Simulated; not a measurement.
# G0W0 on several functionals: BaSrCeTiO6 (F-43m)

One-shot GW is not self-consistent; how far does the start matter for BaSrCeTiO6 (F-43m)?

Method: G0W0 on several functionals, plane waves, PAW.

In doubt: one-shot GW on d or f shells is unsure, so the values of those runs are not to be relied on.

## 1. The structure

Symmetry: F-43m, No. 216, cubic system. The conventional cell has a = 8.429 Å, b = 8.429 Å, c = 8.429 Å, α = 90.00°, β = 90.00°, γ = 90.00°. Ba has 12 O at 2.98 Å nearest. Nearest to Sr lie 12 O at 2.98 Å. Ce has 6 O at 2.23 Å nearest. Nearest to Ti lie 6 O at 1.99 Å. Nearest to O lie 1 Ti at 1.99 Å and 1 Ce at 2.23 Å and 2 Sr at 2.98 Å and 2 Ba at 2.98 Å. Farther neighbours and most contacts between anions are not listed.

The cell and positions are those that the Materials Project relaxed with its own functionals (PBE, PBE+U or r2SCAN), kept fixed. Spin-orbit coupling is left out unless a step names it.

## 2. G0W0 on PBE

G0W0 replaces the xc potential by the self-energy, built once from these orbitals. Only a window of levels is corrected, while the sums run over the empty bands that the input names. This step takes PAW set soft_1 files.

This step: G0W0 on PBE, plane waves, PAW; PAW set soft_1.

input.yaml

```yaml
crystal:
  lattice:
    - [0.0, 4.21455914, 4.21455914]
    - [4.21455914, 0.0, 4.21455914]
    - [4.21455914, 4.21455914, 0.0]
  atoms:
    - { symbol: Ba, position: [0.25, 0.25, 0.25] }
    - { symbol: Sr, position: [0.75, 0.75, 0.75] }
    - { symbol: Ce, position: [0.0, 0.0, 0.0] }
    - { symbol: Ti, position: [0.5, 0.5, 0.5] }
    - { symbol: O, position: [0.73552437, 0.26447563, 0.26447563] }
    - { symbol: O, position: [0.26447563, 0.73552437, 0.73552437] }
    - { symbol: O, position: [0.73552437, 0.73552437, 0.26447563] }
    - { symbol: O, position: [0.26447563, 0.26447563, 0.73552437] }
    - { symbol: O, position: [0.26447563, 0.73552437, 0.26447563] }
    - { symbol: O, position: [0.73552437, 0.26447563, 0.73552437] }
kpoints:
  mp_grid: { grid: [4, 4, 4] }
hamiltonian:
  xc: pbe
  pseudopotentials: { kind: paw, paw: { folder: soft_1 } }
scf:
  occupations: { method: fixed }
gw:
  n_empty_bands: 821
  ecut_chi: 180.0
  qp_bands: [v3, c3]
  qp_kpoints: band_edges
  screening: { model: contour_deformation }
```

Run with:

```
$ dft run input.yaml --threads 2 --pin off --max-ram 92160MiB --backend cuda --events-out ev --progress --plain --runs-dir out --devices 1 --max-vram 13GiB
```

Numbers of over 12 decimals in the logs are rounded to 6 here.

Output:

```text
GPUs: using 1 of 1 available (devices: 1).
Engine: dft, x86_64-unknown-linux-gnu
Pseudopotentials: kind: paw
Pseudopotential: Ba, paw, valence charge 10, recommended cutoff 420 eV (normal), soft_1/Ba.paw
Pseudopotential: Sr, paw, valence charge 10, recommended cutoff 420 eV (normal), soft_1/Sr.paw
Pseudopotential: Ce, paw, valence charge 12, recommended cutoff 420 eV (normal), soft_1/Ce.paw
Pseudopotential: Ti, paw, valence charge 12, recommended cutoff 420 eV (normal), soft_1/Ti.paw
Pseudopotential: O, paw, valence charge 6, recommended cutoff 420 eV (normal), soft_1/O.paw
Functional definition: PBE
  parameter kappa = 0.804
  parameter beta = 0.066725
  exchange = pbe_x(kappa = kappa, mu = beta*pi^2/3)
  correlation = pbe_c(beta = beta)
device memory: the entry about to start is reckoned to put 1.9 GiB on a device that reports 44.0 GiB free (of which the cap on the GPU budget leaves the run 13.0 GiB)
GPU FFT provider: cuFFT
GPU libraries: cuBLAS 13.8.2, cuFFT 12.4.0, cuSOLVER 12.3.4
Crystal: 10 atoms, lattice volume = 149.722 Å³
Basis set: ecut = 420 eV, 2891 PW (Γ)
Bands: 50, of which v1, the nominal top of the filled ones, is band 40 counted from 1 (39 counted from 0)
Symmetry: 24 space group operations
Space group: F-43m (ITA 216), of the structure as read, at distance tolerance 5.3e-5 Å
k-points: 8 of 64 (time reversal used)
Non-local potential: Ba, projectors of the file, l = 0: 3, l = 1: 2, l = 2: 2, l = 3: 2
Non-local potential: Sr, projectors of the file, l = 0: 3, l = 1: 2, l = 2: 2
Non-local potential: Ce, projectors of the file, l = 0: 3, l = 1: 2, l = 2: 2, l = 3: 3
Non-local potential: Ti, projectors of the file, l = 0: 3, l = 1: 2, l = 2: 3, l = 3: 1
Non-local potential: O, projectors of the file, l = 0: 2, l = 1: 2, l = 2: 1
PAW form: soft (Blöchl's): semilocal exchange-correlation on the pseudo side does not see the compensation charge
PAW one-centre angular grid: Ba, 194 points (default); XC on 64 Gauss nodes
PAW one-centre angular grid: Sr, 110 points (default); XC on 64 Gauss nodes
PAW one-centre angular grid: Ce, 590 points (default); XC on 64 Gauss nodes
PAW one-centre angular grid: Ti, 590 points (default); XC on 64 Gauss nodes
PAW one-centre angular grid: O, 110 points (default); XC on 64 Gauss nodes
Initial density: superposition of atomic densities (chi_scale 0.1, normalization cell, long waves kept (reshape's long-wave potential 0.01 eV rms))
Initial wavefunctions: pseudopotential atomic-orbital guess
GPU buffer pool allocated for 64000 grid points (all kernels)
GPU transforms: local potential and band sums: pruned to the plane-wave sphere, on 40×40×40
Functional: x = pbe(κ = 0.804, μ = 0.219515), c = pbe(β = 0.066725)
SCF iter   1: F=—  HF=-21992.326041 eV  |F-HF|=—  |Δ(HF+E_count)|=         —  Δρ=9.60e-2  dr2=2.75e1  ethr=3.10e-3  ⟨swp⟩=4.4  Hψ=1284  notcnv=0  defer=35
preconditioner: auto → Resta (q_TF=auto, 2.458 Å⁻¹)  ε∞=6.8  [insulator: Δε(μ)=0.578 eV  Ē_g=10.220 eV  n_scr=26 (ndim 8)  ℏωp=24.7 eV  f_vac=0.000  ε∞_Penn≈6.8]
SCF iter   2: F=—  HF=-21993.082444 eV  |F-HF|=—  |Δ(HF+E_count)|=   7.56e-1  Δρ=8.13e-2  dr2=1.09e1  ethr=3.10e-3  ⟨swp⟩=3.9  Hψ=964  notcnv=0  defer=56
SCF iter   3: F=—  HF=-21990.556781 eV  |F-HF|=—  |Δ(HF+E_count)|=    2.53e0  Δρ=4.13e-2  dr2=2.42e0  ethr=3.10e-3  ⟨swp⟩=3.0  Hψ=868  notcnv=0  defer=51
SCF iter   4: F=—  HF=-21990.476182 eV  |F-HF|=—  |Δ(HF+E_count)|=   8.06e-2  Δρ=4.07e-2  dr2=4.90e0  ethr=3.02e-3  ⟨swp⟩=3.6  Hψ=1249  notcnv=0  defer=35
SCF iter   5: F=—  HF=-21990.281938 eV  |F-HF|=—  |Δ(HF+E_count)|=   1.94e-1  Δρ=2.93e-2  dr2=2.33e0  ethr=3.02e-3  ⟨swp⟩=2.0  Hψ=419  notcnv=0  defer=37
SCF iter   6: F=—  HF=-21990.114902 eV  |F-HF|=—  |Δ(HF+E_count)|=   1.67e-1  Δρ=1.00e-2  dr2=1.79e-1  ethr=2.91e-3  ⟨swp⟩=3.0  Hψ=592  notcnv=0  defer=35
SCF iter   7: F=—  HF=-21990.088826 eV  |F-HF|=—  |Δ(HF+E_count)|=   2.61e-2  Δρ=8.93e-4  dr2=2.14e-3  ethr=2.24e-4  ⟨swp⟩=2.8  Hψ=647  notcnv=0  defer=47
SCF iter   8: F=—  HF=-21990.089092 eV  |F-HF|=—  |Δ(HF+E_count)|=   2.66e-4  Δρ=5.20e-4  dr2=9.51e-4  ethr=2.68e-6  ⟨swp⟩=3.1  Hψ=599  notcnv=0  defer=55
SCF iter   9: F=—  HF=-21990.089046 eV  |F-HF|=—  |Δ(HF+E_count)|=   4.64e-5  Δρ=1.17e-4  dr2=4.48e-5  ethr=1.19e-6  ⟨swp⟩=2.8  Hψ=550  notcnv=0  defer=58
SCF iter  10: F=—  HF=-21990.089041 eV  |F-HF|=—  |Δ(HF+E_count)|=   4.81e-6  Δρ=4.08e-5  dr2=4.50e-6  ethr=5.60e-8  ⟨swp⟩=2.2  Hψ=577  notcnv=0  defer=36
SCF iter  11: F=—  HF=-21990.089040 eV  |F-HF|=—  |Δ(HF+E_count)|=   9.13e-7  Δρ=7.17e-6  dr2=1.31e-7  ethr=5.62e-9  ⟨swp⟩=2.4  Hψ=614  notcnv=0  defer=43
SCF iter  12: F=-21990.089040 eV  HF=-21990.089040 eV  |F-HF|=1.84e-8  |Δ(HF+E_count)|=   3.00e-8  Δρ=3.64e-6  dr2=2.46e-8  ethr=1.25e-10  ⟨swp⟩=11.1  Hψ=1635  notcnv=0
SCF 1 converged in 12 iterations: F = -21990.089040 eV  dr2 = 2.46e-8
  greatest PAW one-centre occupation: 0.999 electrons in one spin orbital (limit 2), on the Ti atom at site 3 (counted from 0), in its partial waves of l = 0
device memory: the entry about to start is reckoned to put 2.4 GiB on a device that reports 43.9 GiB free (of which the cap on the GPU budget leaves the run 13.0 GiB)
NSCF: frozen V_eff on 8 k-points
[...]
E_local      = -4434.906360  (includes V_loc(G=0)·N_el)
  E_nonlocal   = 793.702120
  E_hartree    = 1597.986687
  E_xc         = -1072.611613
  E_vxc        = -1157.960813  (∫ρ·V_xc dr)
  E_paw        = -15472.918017  (= ΣΔE_a)
  E_vpaw       = -592.869099  (= ΣTr[D̂ρ^β])
  E_aug_tail   = 0.004470  (compensation charges beyond the density's cutoff)
  E_ewald      = -5323.334629
  E_smearing   = -0.000000  (= −TS)
  E_closure    = -0.000000  (closes the sum)
  Σ components = -21990.089040   (vs F -21990.089040, Δ=0.00e0)
--- Band table (eV; the first three rows and the last of 8) ---
  k-point 0: bands = [... 36 lower, 8.4145, 8.9513, 8.9513, 8.9513, 11.1111, 11.4406, 11.4406, 11.4406, ... 6 higher]
  k-point 1: bands = [... 36 lower, 8.1338, 8.7277, 8.7277, 8.7674, 11.1142, 11.2922, 11.2922, 11.4715, ... 6 higher]
  k-point 2: bands = [... 36 lower, 8.3312, 8.3716, 8.3716, 8.4004, 11.1141, 11.2309, 11.2309, 11.5004, ... 6 higher]
  k-point 7: bands = [... 36 lower, 8.2348, 8.2637, 8.8025, 8.8526, 11.1200, 11.3813, 11.3821, 11.4053, ... 6 higher]
--- G₀W₀: contour deformation, 7 samples at zero and on the imaginary axis and 1 off it, 64 q-points, 821 empty bands' worth ---
  eigenvalues of the whole cell's RPA ε∞ on this k-mesh (on a slab, of 1 + 4πα/V) = 5.5138, 5.5138, 5.5138; static W/v taken at q = 0 is 0.181362
  bands read: the sum over 861 bands ends inside a degenerate multiplet in 2 slots, whose members it reads at an even weight; the widest, k=0: bands 861 to 863 (counted from 1) at 1/3 each
  gw.qp_kpoints: band_edges: 8 of 8 stored k-points solved, in 1 pass; an edge of the gap read off the rows below is read off those points alone
  `?` marks the rows in doubt; gw_qp.tsv's column doubts and the gw_qp event give each row's grounds
    ik  band        ε_KS         Σx   Σc(E_QP)       V_xc       Z   E_QP_lin       E_QP  E_QP is
     0    38      8.9513   -25.3937     4.4506   -20.4656  0.7068     8.4685     8.4738  root
     0    39      8.9513   -25.3937     4.4506   -20.4656  0.7068     8.4685     8.4738  root
     0    40      8.9513   -25.3937     4.4506   -20.4656  0.7068     8.4685     8.4738  root
     0    41     11.1111   -22.4231   -12.9228   -37.2573  0.5722    13.3257    13.0225  root ?
     0    42     11.4406   -23.4988   -12.2767   -37.6279  0.5701    13.5928    13.2931  root ?
     0    43     11.4406   -23.4988   -12.2767   -37.6279  0.5701    13.5928    13.2931  root ?
     1    38      8.7277   -25.0485     4.3624   -20.1965  0.7070     8.2323     8.2382  root
     1    39      8.7277   -25.0485     4.3624   -20.1965  0.7070     8.2323     8.2382  root
     1    40      8.7674   -25.2235     4.3577   -20.4045  0.7041     8.3011     8.3062  root
     1    41     11.1142   -22.4406   -12.9257   -37.2772  0.5720    13.3287    13.0251  root ?
     1    42     11.2922   -21.9959   -11.5823   -35.4343  0.5920    13.3986    13.1484  root ?
     1    43     11.2922   -21.9959   -11.5823   -35.4343  0.5920    13.3986    13.1484  root ?
     2    38      8.3716   -24.6783     4.1977   -20.0081  0.7025     7.8933     7.8992  root
     2    39      8.3716   -24.6783     4.1977   -20.0081  0.7025     7.8933     7.8992  root
     2    40      8.4004   -24.9143     4.1725   -20.3092  0.6987     7.9631     7.9678  root
     2    41     11.1141   -22.4277   -12.9176   -37.2559  0.5722    13.3280    13.0247  root ?
     2    42     11.2309   -22.1198   -11.5871   -35.5951  0.5940    13.3719    13.1190  root ?
     2    43     11.2309   -22.1198   -11.5871   -35.5951  0.5940    13.3719    13.1190  root ?
     3    38      8.7164   -25.7866     4.0289   -21.3696  0.7092     8.3249     8.3283  root
     3    39      8.7164   -25.7866     4.0289   -21.3696  0.7092     8.3249     8.3283  root
     3    40      8.9234   -25.3146     4.4493   -20.3828  0.7066     8.4354     8.4409  root
     3    41     11.1153   -22.4450   -12.9272   -37.2828  0.5719    13.3296    13.0259  root ?
     3    42     11.3462   -22.6489   -11.8868   -36.3989  0.5829    13.4803    13.2094  root ?
     3    43     11.3462   -22.6489   -11.8868   -36.3989  0.5829    13.4803    13.2094  root ?
     4    38      8.3393   -25.6143     4.0994   -21.0921  0.7082     7.9122     7.9166  root
     4    39      8.4486   -25.3487     4.1962   -20.6697  0.7118     7.9601     7.9658  root
     4    40      8.7828   -25.2436     4.3778   -20.3801  0.7074     8.2915     8.2971  root
     4    41     11.1181   -22.4631   -12.9327   -37.3061  0.5717    13.3325    13.0283  root ?
     4    42     11.3090   -22.3646   -11.7576   -35.9884  0.5873    13.4369    13.1752  root ?
     4    43     11.3462   -22.9642   -12.0233   -36.8643  0.5798    13.5036    13.2229  root ?
     5    38      8.4168   -24.9263     4.2584   -20.2016  0.7019     7.9450     7.9506  root
     5    39      8.5055   -24.7779     4.2478   -20.0690  0.7017     8.0390     8.0444  root
     5    40      8.8197   -25.8324     4.0990   -21.3119  0.7130     8.3943     8.3981  root
     5    41     11.1184   -22.4690   -12.9317   -37.3107  0.5717    13.3325    13.0284  root ?
     5    42     11.2745   -22.3327   -11.7162   -35.9310  0.5899    13.4171    13.1566  root ?
     5    43     11.3298   -22.5561   -11.7435   -36.1570  0.5851    13.4499    13.1872  root ?
     6    38      8.6422   -26.3808     3.7057   -22.3815  0.7110     8.3468     8.3485  root
     6    39      8.6698   -26.2316     3.8701   -21.9926  0.7160     8.2980     8.3008  root
     6    40      8.8959   -25.2404     4.4489   -20.3042  0.7065     8.4030     8.4086  root
     6    41     11.1160   -22.4388   -12.9257   -37.2751  0.5720    13.3303    13.0265  root ?
     6    42     11.4035   -23.4513   -12.3282   -37.6532  0.5717    13.5779    13.2771  root ?
     6    43     11.4035   -23.4513   -12.3282   -37.6532  0.5717    13.5779    13.2771  root ?
     7    38      8.2637   -25.1440     4.0149   -20.7361  0.7015     7.8668     7.8707  root
     7    39      8.8025   -25.9693     4.0773   -21.4775  0.7135     8.3842     8.3879  root
     7    40      8.8526   -25.8855     4.0945   -21.3649  0.7139     8.4227     8.4266  root
     7    41     11.1200   -22.4773   -12.9421   -37.3295  0.5715    13.3349    13.0301  root ?
     7    42     11.3813   -22.9637   -12.0162   -36.8385  0.5782    13.5199    13.2399  root ?
     7    43     11.3821   -22.9371   -11.9966   -36.7903  0.5785    13.5173    13.2386  root ?
[key lines of the parts left out:]
SCF converged after 12 iterations
Free energy (F): -21990.089040 eV
Fermi energy:    8.951310 eV
```

It took 38 s on 1 × NVIDIA H100 80GB HBM3 (shared by 6 runs) with 2 threads of AMD EPYC 7R13 (Zen 3), shared host; peak memory 2.6 GiB.

Numbers from this step:

| Property | Result |
| --- | --- |
| bands summed | 861 |
| RPA ε∞ on this mesh (eigenvalues) | 5.514, 5.514, 5.514 |
| plane waves in the screening matrix | 869 |
| q-points in the mesh | 64 |
| G0W0 gap on the mesh | 4.549 eV |
| k of the valence top | 0, 0, 0 |
| k of the conduction bottom | 0, 0, 0 |
| starting gap on the mesh | 2.160 eV |
| Z at the valence top | 0.7068 |
| Z at the conduction bottom | 0.5722 |
| least direct G0W0 gap on the computed points | 4.549 eV |

The gap on the mesh goes from 2.16 eV to 4.55 eV, a correction of +2.39 eV. The program marks an edge row as in doubt. Between the two edge states, bare exchange in place of the xc potential would open the gap by 19.76 eV, and correlation takes back 17.37 eV.

[end of part 1 of 2]

[Paths, hosts, dates, memory and timing lines, banners, echoed tables and standing remarks are left out of the program output.]

[Logs are printed without paths, hosts, clocks, repeated set-up lines and the standing remarks that a program may print on its own settings, such as how far it seeks lower states.]

[Runs of the session that timed out or met a known fault of the program may be left out.]

[Cells called generated may have been cut or substituted from an entry of the Crystallography Open Database or the Materials Project.]

[Hosts, paths, dates, database ids (printed as entryN), source tags and the programs' standing remarks are cut or masked in the printed files.]
